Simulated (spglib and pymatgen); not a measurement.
## K$_{2}$AlAgCl$_{6}$ structure problem

A powder of K2AlAgCl6 is cubic.

Simulated powder pattern, Fe Kα, λ = 1.93735 Å (kinematic, ideal powder, no thermal factors, no anomalous dispersion; the 18 strongest lines at most, above 1 %, up to 2θ = 90°):

```
2θ (°)  I/Imax (%)
------  ----------
19.04           20
22.02           63
31.34           68
36.92           33
38.63           27
44.91          100
49.19           27
50.56           24
55.78           25
59.49          8.7
65.38           59
68.79          5.1
69.90           11
74.30           14
78.60          5.7
82.83           20
85.98          4.9
87.03          6.8
```

Index the lines and give the lattice centring and cell parameters.

With 1/d² = (h² + k² + l²)/a², the values of sin²θ stand in the ratios 3 : 4 : 8 : 11 : 12 : 16 : 19 : 20 : 24 : 27 : 32 : 35 : 36 : 40 : 44 : 48 : 51 : 52. Centring F, a = 10.1451 Å, b = 10.1451 Å, c = 10.1451 Å, α = 90.00°, β = 90.00°, γ = 90.00°. Lines: 19.04° (111), 22.02° (200), 31.34° (220), 36.92° (311), 38.63° (222), 44.91° (400), 49.19° (331), 50.56° (420), 55.78° (422), 59.49° (333)+(511), 65.38° (440), 68.79° (531), 69.90° (442)+(600), 74.30° (620), 78.60° (622), 82.83° (444), 85.98° (711)+(551), 87.03° (640). The structure behind the pattern has space group Fm-3m (No. 225); the lines alone need not fix it.

The structure is the DFT-relaxed one (GGA, GGA+U or r2SCAN) of Materials Project entry mp-1111973. Analysis: spglib and pymatgen, 0.01 Å.
